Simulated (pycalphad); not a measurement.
Computed with pycalphad from the COST 507 light-alloy database (1999), at 1 atm. These are 1990s assessments: newer ones move some temperatures and phases. Kinetics are ignored, which matters at the lower temperatures.

Task: How does the equilibrium phase assembly of Al-1W (at.%) change on cooling from 1850 K to 500 K?

Result: 
```tsv
T (K)	phases above	phases below
1319.4	liquid	AL4W + liquid
1150 ± 1	AL4W + liquid	AL5W + liquid
969.5	AL5W + liquid	AL12W + liquid
933.5	AL12W + liquid	AL12W + fcc
```
Changes were sought between steps of 50 K, so a narrower field can be missed.

Database names, with the compositions (at.%) that they take in these runs: AL4W: Al 80 W 20; AL5W: Al 83 W 17; AL12W: Al 92 W 8.
